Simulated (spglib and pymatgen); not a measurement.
# Cd in R-3m

Space group R-3m, hexagonal axes (No. 166); a = 3.216 Å, b = 3.216 Å, c = 7.348 Å, α = 90.00°, β = 90.00°, γ = 120.00°

| atom | site | symmetry | x | y | z |
|---|---|---|---|---|---|
| Cd | 3a | -3m | 0.0000 | 0.0000 | 0.0000 |

### Question
Decompose the zone-centre vibrations into irreducible representations and say which are IR or Raman active.

### Answer
Point group -3m, 1 atom in the primitive cell, 3 modes. Γ = A2u + Eu. Acoustic: A2u + Eu. IR active: none. Raman active: none. Silent: none. (Labels as in phonopy's character tables, standard setting.)

Coordinates from mp-1183542 of the Materials Project (computed, not measured). By spglib and pymatgen, symprec 0.01 Å.
